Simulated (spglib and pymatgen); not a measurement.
**YbNi4Au: one structure**

```
CELL_PARAMETERS angstrom
      0.00000     3.44618     3.44618
      3.44618     0.00000     3.44618
      3.44618     3.44618     0.00000
ATOMIC_POSITIONS crystal
  Yb 0.25000 0.25000 0.25000
  Ni 0.62501 0.12498 0.62501
  Ni 0.62501 0.62501 0.12498
  Ni 0.12498 0.62501 0.62501
  Ni 0.62501 0.62501 0.62501
  Au 0.00000 0.00000 0.00000
```

Give the reciprocal lattice vectors (with 2π) and the volume of the Brillouin zone.

rows in 1/Å:
```
-0.9116   0.9116   0.9116
 0.9116  -0.9116   0.9116
 0.9116   0.9116  -0.9116
```

Zone volume 3.030 Å⁻³.

How many irreducible k-points remain of a Γ-centred 8×8×8 mesh, with time reversal?

29 of 512.

The structure is the DFT-relaxed one (GGA, GGA+U or r2SCAN) of Materials Project entry mp-1024977. Analysis: spglib and pymatgen, 0.01 Å.
